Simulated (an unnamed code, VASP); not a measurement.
# ZnH2S2 in two plane-wave programs, part 2 of 2

Aim: how closely do two programs agree when they are given the same cell, functional and k mesh? Of the first pair: The structure shown is the start of the unnamed-code relaxation below; VASP solves that cell, so the two are compared at the walk's first step.

VASP 6.6.1 and the unnamed code.

So far: The structure; the unnamed code: relaxation, PBE; VASP: single point, PBE, start cell, pair 1.

## Step 3: VASP: single point, PBE, start cell, pair 1 (continued)

Level of this step: PBE; plane waves and PAW (Zn, S, H) (VASP).

Numbers of over 12 decimals in the logs are rounded to 6 here.

From OUTCAR (step 3):

```text
ion  position               nearest neighbor table
   1  0.000  0.000  0.298-   3 2.48   2 2.48   2 2.60   3 2.60   3 2.90   2 2.90
   2  0.359  0.259  0.259-   4 1.20   1 2.48   1 2.60   1 2.90
   3  0.741  0.641  0.338-   5 1.20   1 2.48   1 2.60   1 2.90
   4  0.465  0.121  0.226-   2 1.20
   5  0.879  0.535  0.370-   3 1.20

  LATTYP: Found a base centered orthorhombic cell.
 ALAT       =     4.0647082788
 B/A-ratio  =     1.6622254107
 C/A-ratio  =     8.2281649029

 Subroutine GETGRP returns: Found  2 space group operations
 (whereof  1 operations were pure point group operations)

The static configuration has the point symmetry C_1 .
 The point group associated with its full space group is C_2 .

 Found     21 irreducible k-points:

   k-points           NKPTS =     21   k-points in BZ     NKDIM =     21   number of bands    NBANDS=     19

   dimension x,y,z NGX =    28 NGY =   28 NGZ =  224
   dimension x,y,z NGXF=    56 NGYF=   56 NGZF=  448

   ENCUT  =  400.0 eV  29.40 Ry    5.42 a.u.   6.43  6.43 54.54*2*pi/ulx,y,z

   NELECT =      26.0000    total number of electrons

 k-points in reciprocal lattice and weights: Automatic mesh
   0.00000000  0.00000000  0.00000000       0.016
   0.12500000  0.00000000  0.00000000       0.062
   0.25000000  0.00000000  0.00000000       0.062
   0.37500000  0.00000000  0.00000000       0.062
   0.50000000  0.00000000  0.00000000       0.031
   0.12500000  0.12500000  0.00000000       0.031
   0.25000000  0.12500000  0.00000000       0.062
   0.37500000  0.12500000  0.00000000       0.062
   0.50000000  0.12500000  0.00000000       0.062
[...]
-0.37500000  0.37500000  0.00000000       0.031
   0.50000000  0.50000000  0.00000000       0.016

 dipolmoment           0.000000      0.000000      0.000001 electrons x Angstroem

 average (electrostatic) potential at core
       1 -42.2030       2 -94.4707       3 -94.4707       4 -42.9544       5 -42.9544

 E-fermi :  -2.6860

 k-point     1 :       0.0000    0.0000    0.0000
  band No.  band energies     occupation
    ...
      9      -8.2101      2.00000
     10      -4.6306      2.00000
     11      -4.4995      2.00000
     12      -4.3322      2.00000
     13      -4.1385      2.00000
     14      -1.2533      0.00000
     15       0.0319      0.00000
     16       0.6463      0.00000
     17       0.7624      0.00000
     18       1.0738      0.00000
    ...

 k-point     2 :       0.1250    0.0000    0.0000
  band No.  band energies     occupation
    ...
      9      -8.1820      2.00000
     10      -5.1963      2.00000
     11      -4.7470      2.00000
     12      -4.5817      2.00000
     13      -4.1219      2.00000
     14      -0.8631      0.00000
     15       0.3901      0.00000
     16       0.7695      0.00000
     17       0.9119      0.00000
     18       1.2410      0.00000
    ...

 k-point     3 :       0.2500    0.0000    0.0000
  band No.  band energies     occupation
    ...
      9      -8.1923      2.00000
     10      -6.1433      2.00000
     11      -5.2738      2.00000
     12      -5.0555      2.00000
     13      -4.1188      2.00000
     14      -0.5940      0.00000
     15       0.6742      0.00000
     16       1.0908      0.00000
     17       1.6579      0.00000
     18       1.8195      0.00000
    ...

  Total       -1.1894304      0.3432094      8.9584942     -1.4450382      0.9815970      1.6316353
  in kB       -4.1495267      1.1973434     31.2532037     -5.0412572      3.4244652      5.6922323
  external PRESSURE =       9.4336735 kB  Pullay stress =       0.0000000 kB

  energy-cutoff  :      400.00
  volume of cell :      459.25
      direct lattice vectors                 reciprocal lattice vectors
     3.942449000  0.000000000  0.000000000     0.253649445 -0.134513127  0.000000000
     1.847070000  3.482993000  0.000000000     0.000000000  0.287109391  0.000000000
     0.000000000  0.000000000 33.445090000     0.000000000  0.000000000  0.029899755

 POSITION                                       TOTAL-FORCE (eV/Angst)
 -----------------------------------------------------------------------------------
      0.00000      0.00000      9.97297        -0.267559      0.444743      0.000000
      1.89287      0.90325      8.64962        -0.646128      1.993226      5.526269
      4.10470      2.23390     11.29633        -1.458217      1.504671     -5.526269
      2.05455      0.42068      7.56170         0.624524     -2.309077     -4.938851
      4.45529      1.86497     12.38425         1.747381     -1.633563      4.938851
 -----------------------------------------------------------------------------------
    total drift:                               -0.000290      0.000007     -0.000088

  FREE ENERGIE OF THE ION-ELECTRON SYSTEM (eV)
  ---------------------------------------------------
  free  energy   TOTEN  =       -16.6081069971 eV

  energy  without entropy=      -16.6081069971  energy(sigma->0) =      -16.60810700

 vacuum level on the upper side and lower side of the slab         1.019         1.019

 total charge
# of ion       s       p       d       tot
------------------------------------------
    1        0.447   0.315   9.798  10.560
    2        1.330   2.504   0.000   3.834
    3        1.330   2.504   0.000   3.834
    4        0.672   0.063   0.000   0.735
    5        0.672   0.063   0.000   0.735
--------------------------------------------------
tot          4.452   5.448   9.798  19.698

[... 3 further parts left out ...]
```

## Step 4: Side by side

Known differences besides the potentials themselves: the unnamed code cuts the interaction across the vacuum, VASP repeats the sheet with a dipole correction (LDIPOL); the cutoff is 420 eV in the unnamed code and 400 eV in VASP. Total energies have different zeros and are not compared.

Forces (eV/Å; atoms numbered as in POSCAR):

```
atom        unnamed x, y, z           VASP x, y, z
 Zn1   -0.268, 0.445, 0.000   -0.268, 0.445, 0.000
  S2   -0.667, 2.054, 5.675   -0.646, 1.993, 5.526
  S3  -1.502, 1.552, -5.675  -1.458, 1.505, -5.526
  H4  0.645, -2.370, -5.075  0.625, -2.309, -4.939
  H5   1.792, -1.681, 5.075   1.747, -1.634, 4.939
```

The forces differ by 81 meV/Å r.m.s., which is 2.7 % of the r.m.s. force of 2.948 eV/Å (both taken over all components). Where the cell holds vacuum, a pressure given here is an average over it and none of the material.

## Step 5: unnamed code: relaxation, PBE

This run makes the geometry at which the two programs are then compared.

The structure compared here is the end of the unnamed-code relaxation.

This is the run of step 2 again, met here at its other cell.

## Step 6: VASP: single point, PBE, relaxed cell, pair 2

The same cell, functional, mesh and smearing now go to VASP, with its own data sets.

INCAR

```
SYSTEM = ZnH2S2
PREC = Accurate
ENCUT = 400
EDIFF = 1E-06
NELM = 120
ISMEAR = -1
SIGMA = 0.05
LREAL = .FALSE.
ALGO = Normal
GGA = PE
NBANDS = 19
LORBIT = 11
LWAVE = .FALSE.
LCHARG = .FALSE.
ISIF = 2
LDIPOL = .TRUE.
IDIPOL = 3
DIPOL = 0.5 0.5 0.298
LVHAR = .TRUE.
LASPH = .TRUE.
GGA_COMPAT = .FALSE.
EFERMI = MIDGAP
NELMDL = -8
KPAR = 2
```

POSCAR

```
ZnH2S2
1.0
    3.7418547190     -0.9051240989      0.0000000000
    0.9534493689      3.7298338668      0.0000000000
    0.0000000000      0.0000000000     33.4450903457
Zn S H
1 2 2
Direct
    0.8392971903      0.1607028097      0.2981894464
    0.3378773994      0.2012861761      0.2573206202
    0.7987138239      0.6621226006      0.3390582726
    0.3428675981      0.8756940118      0.2416902478
    0.1243059882      0.6571324019      0.3546886450
```

KPOINTS

```
Automatic mesh
0
Gamma
8 8 1
0 0 0
```

PAW data sets: Zn, S and H (PBE family, release 64).

Command:

```console
> mpirun -np 2 vasp_std
```

Log:

```text
[... set-up lines as in an earlier step ...]
 entering main loop
       N       E                     dE             d eps       ncg     rms          rms(c)
DAV:   1     0.147016763741E+03    0.14702E+03   -0.76656E+03   862   0.771E+02
DAV:   2     0.411655902554E+01   -0.14290E+03   -0.13785E+03  1086   0.190E+02
DAV:   3    -0.181423288437E+02   -0.22259E+02   -0.22201E+02   919   0.754E+01
DAV:   4    -0.189515579620E+02   -0.80923E+00   -0.80796E+00  1136   0.169E+01
[...]
DAV:  24    -0.181451539695E+02   -0.60471E-05   -0.11783E-07   890   0.404E-03    0.477E-04
DAV:  25    -0.181451551822E+02   -0.12127E-05   -0.10003E-08   926   0.103E-03    0.237E-04
DAV:  26    -0.181451560788E+02   -0.89660E-06   -0.13725E-08   859   0.552E-04
   1 F= -.18145156E+02 E0= -.18145156E+02  d E =-.252025E-17
```

From OUTCAR (step 6):

```text
  Total       -0.1950882     -0.1742602     -0.1793415     -0.0196376     -0.0166826     -0.0277306
  in kB       -0.6306321     -0.5633045     -0.5797302     -0.0634794     -0.0539273     -0.0896405
  external PRESSURE =      -0.5912223 kB  Pullay stress =       0.0000000 kB

 POSITION                                       TOTAL-FORCE (eV/Angst)
 -----------------------------------------------------------------------------------
      3.29375     -0.16027      9.97297         0.013631     -0.022657      0.000000
      1.45620      0.44494      8.60611        -0.017083     -0.032027     -0.036024
      3.61997      1.74667     11.33983         0.036298      0.000087      0.036024
      2.11789      2.95586      8.08335         0.010694      0.043612      0.024635
      1.09168      2.33848     11.86259        -0.043540      0.010985     -0.024635
 -----------------------------------------------------------------------------------
    total drift:                               -0.000154      0.000256      0.000015

  FREE ENERGIE OF THE ION-ELECTRON SYSTEM (eV)
  ---------------------------------------------------
  free  energy   TOTEN  =       -18.1451560788 eV

  energy  without entropy=      -18.1451560788  energy(sigma->0) =      -18.14515608

[... 1 part as in an earlier step ...]

[... 2 further parts left out ...]
[key lines of the parts left out:]
E-fermi :  -3.3155
```

## Step 7: Comparison

The two programs side by side:

```
              quantity  unnamed  VASP  difference
gap on the k mesh (eV)   3.755  3.770      -0.015
```

Forces (eV/Å; atoms numbered as in POSCAR):

```
atom        unnamed x, y, z            VASP x, y, z
 Zn1   0.011, -0.018, 0.000    0.014, -0.023, 0.000
  S2   -0.008, 0.007, 0.001  -0.017, -0.032, -0.036
  S3  -0.003, 0.010, -0.001     0.036, 0.000, 0.036
  H4    0.000, 0.001, 0.004     0.011, 0.044, 0.025
  H5  -0.001, 0.000, -0.004   -0.044, 0.011, -0.025
```

The forces differ by 27 meV/Å r.m.s., where the r.m.s. force is 0.007 eV/Å in the unnamed code and 0.027 eV/Å in VASP: the atoms lie near their places of rest in the unnamed code, so a percentage would say little (all taken over all components). A gap on the mesh is an upper bound, since the band edges may lie between its points. Where the cell holds vacuum, a pressure given here is an average over it and none of the material.

## Step 8: Outcome

| Item | Value |
| --- | --- |
| r.m.s. force difference (single point, PBE, start cell, pair 1) | 2.7 % of the r.m.s. force |
| r.m.s. force difference (single point, PBE, relaxed cell, pair 2) | 27 meV/Å |

**Reading.** The r.m.s. force difference is 27 meV/Å (single point, PBE, relaxed cell, pair 2), beyond the 12 meV/Å picked in this series as the mark of a large difference. What causes the difference of the single point, PBE, relaxed cell, pair 2 pair stays open here. Such differences can come from data sets, numerical settings and the points named under the comparisons, not from the functional's error against experiment.

[Lines on the potential files, build, host, timing and source positions are cut from VASP's logs without a mark.]

[Logs are printed without paths, hosts, clocks, repeated set-up lines and the standing remarks that a program may print on its own settings, such as how far it seeks lower states.]

[Hosts, paths, dates, database ids (printed as entryN), source tags and the programs' standing remarks are cut or masked in the printed files.]

[VASP runs that did not converge can be left out without a line of their own.]
